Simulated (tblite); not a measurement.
C₂H₃O₂, charge +1, singlet, geometry from GFN2-xTB; GFN1-xTB run with tblite.

Input for tblite:
```
$ tblite run mol.xyz --method gfn1 --charge 1 --spin 0 --etemp 2000 --json tblite.json --no-restart

# file mol.xyz
7

C     -0.04396386     0.69544035     0.00935354
C     -0.06464198    -0.82995851    -0.02787455
O      0.95492356     1.40616129     0.09362745
H     -1.02152515     1.20407087    -0.04387263
O     -1.09460501    -1.41727701    -0.09392788
H      0.92972043    -1.30803517     0.01232143
H      1.86089146     0.99999905     0.14508080
```

Task: Predict the main parts of the log of this tblite run.

Result: 
```
xTB calculator
 | screened Coulomb repulsion
 | Coulomb electrostatics
 |  * isotropic Klopman-Ohno-Mataga-Nishimoto electrostatics
 |  * onsite third-order electrostatics
 | DFT-D3(BJ) dispersion correction

halogen bonding energy    0.0000000000000E+00 Eh
repulsion energy          1.3678134226211E-01 Eh
dispersion energy        -1.4733657567207E-03 Eh
number of electrons       2.2000000000000E+01 e
integral cutoff           1.9731147476801E+01 bohr

------------------------------------------------------------
  cycle        total energy    energy error   density error
------------------------------------------------------------
      1     -14.31370499710  -1.4449013E+01   6.1305991E-01
      2     -14.61467009389  -3.0096510E-01   3.2605557E-01
      3     -14.62706467570  -1.2394582E-02   1.7568912E-01
      4     -14.62704447674   2.0198965E-05   4.7412560E-02
      5     -14.62992492609  -2.8804493E-03   7.1688716E-03
      6     -14.62993398740  -9.0613137E-06   3.2399950E-03
      7     -14.62994936366  -1.5376260E-05   1.2513424E-03
      8     -14.62995084655  -1.4828911E-06   6.8120100E-04
      9     -14.62995160401  -7.5745590E-07   8.3603220E-05
     10     -14.62995161327  -9.2626760E-09   3.0967831E-05
     11     -14.62995161462  -1.3519816E-09   4.1433804E-06
------------------------------------------------------------

electronic energy        -1.4765259591128E+01 Eh
total energy             -1.4629951614623E+01 Eh

Post processing:
 | Mayer-Wiberg bond orders

[Info] JSON dump of results written to 'tblite.json'
```
